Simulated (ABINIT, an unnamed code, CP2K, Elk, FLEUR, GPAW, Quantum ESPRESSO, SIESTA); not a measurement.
**One structure in several programs: BaS (Fm-3m, 2 atoms in the cell)**

Self-consistent single point, at a second geometry (lattice scaled by 0.98). First geometry:

```
CELL_PARAMETERS angstrom
      0.00000     3.19500     3.19500
      3.19500     0.00000     3.19500
      3.19500     3.19500     0.00000
ATOMIC_POSITIONS crystal
  Ba 0.00000 0.00000 0.00000
  S  0.50000 0.50000 0.50000
```

Shared settings, as the unnamed code writes them: kpoints.mp_grid.grid = 7 7 7; scf.occupations.method = fermi_dirac; scf.occupations.width = 0.0007 Ry. Potentials and cutoffs stand in the table.

```tsv
code	model	ΔF from the first geometry (meV/atom)	pressure (GPa)	gap on the mesh (eV)	cutoff
Elk	PBE, all-electron FP-LAPW, Elk's shipped species files, APW+lo basis with extra local orbitals	29.1	–	2.172	rgkmax 7.5
Quantum ESPRESSO	PBE, PSlibrary PAW (PBE) pseudopotentials	30.8	4.23	2.101	45 Ry
SIESTA	GGA PBE, numerical atomic orbitals DZP, PseudoDojo PBE standard norm-conserving potentials (rewritten from UPF to PSML)	65.1	7.43	3.528	grid 350 Ry
ABINIT	PBE, norm-conserving pseudopotentials (PseudoDojo nc-sr-05 PBE standard)	26.3	3.84	2.172	28 Ha
unnamed code	PBE, default PAW files	27.1	3.91	2.169	default
FLEUR	PBE, all-electron FLAPW (FLEUR), scalar-relativistic valence	29.4	–	2.171	Kmax 3.8 1/bohr
CP2K	PBE, GPW, DZVP-MOLOPT-SR-GTH basis, GTH-PBE potentials (GTH_POTENTIALS)	42.0	5.32	2.664	grid 500 Ry
GPAW	PBE, GPAW PAW datasets PBE (gpaw-data 1.0.1)	32.8	4.40	2.086	550 eV
```

A dash marks a value that a program does not give, or that is left out as unsure.

Gaps are read on the mesh.

The spread over the programs that give each value: ΔF from the first geometry within 38.8 meV/atom; pressure within 3.59 GPa; gap on the mesh within 1.442 eV.

SIESTA and CP2K use small atom-centred bases, whose incompleteness enters pressures, forces and empty levels differently from a plane-wave cutoff. Elk and FLEUR treat all electrons, but the usual bases taken here (sphere radii, linearisation, local orbitals, empty states) were not tested for convergence, so the values are no reference for the others. The unnamed code's pressure is given at a fixed set of plane waves, as the other plane-wave codes print theirs. In the pressure, SIESTA (by 3.36) and CP2K (by 1.25) lie more than 1 GPa from the median of the plane-wave programs. In the gap, SIESTA (by 1.393) and CP2K (by 0.529) lie more than 0.12 eV from the median of the plane-wave programs.

The starting cell has typed, rounded lattice constants, without a prior relaxation at this level. For this run, on top of that: lattice scaled by 0.98.

Keys are those of the unnamed code.
